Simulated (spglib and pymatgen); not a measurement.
OsRu3 in P6₃/mmc

Space group P6₃/mmc (No. 194); a = b = 5.430 Å, c = 4.291 Å, α = β = 90.00°, γ = 120.00°

```json
[
 {"atom": "Ru", "site": "6h", "symmetry": "mm2", "x": "0.1674", "y": "0.3349", "z": "0.2500"},
 {"atom": "Os", "site": "2d", "symmetry": "-6m2", "x": "0.6667", "y": "0.3333", "z": "0.2500"}
]
```

Decompose the zone-centre vibrations into irreducible representations and say which are IR or Raman active.

Point group 6/mmm, 8 atoms in the primitive cell, 24 modes. Γ = A1g + A2g + 2B1g + E1g + 3E2g + 2A2u + B1u + B2u + 3E1u + E2u. Acoustic: A2u + E1u. IR active: A2u + 2E1u. Raman active: A1g + E1g + 3E2g. Silent: A2g + 2B1g + B1u + B2u + E2u. (Labels as in phonopy's character tables, standard setting.)

Can this crystal be polar, piezoelectric or chiral, and how many independent tensor components has it?


```
Item                                                                                    Value
------------------------  -------------------------------------------------------------------
Point group                                                                             6/mmm
Centre of inversion                                                                       yes
Chiral (Sohncke) group                                                                     no
Spontaneous polarisation                                                            forbidden
Dielectric tensor                                       2 independent; non-zero ε11, ε22, ε33
Piezoelectric tensor                                                                 all zero
Elastic tensor            5 independent; non-zero C11, C12, C13, C22, C23, C33, C44, C55, C66
```

(Cartesian frame: a along x, b in the xy plane; Voigt indices.)

Structure: Materials Project mp-974326, relaxed with DFT. Analysis: spglib and pymatgen, 0.01 Å.
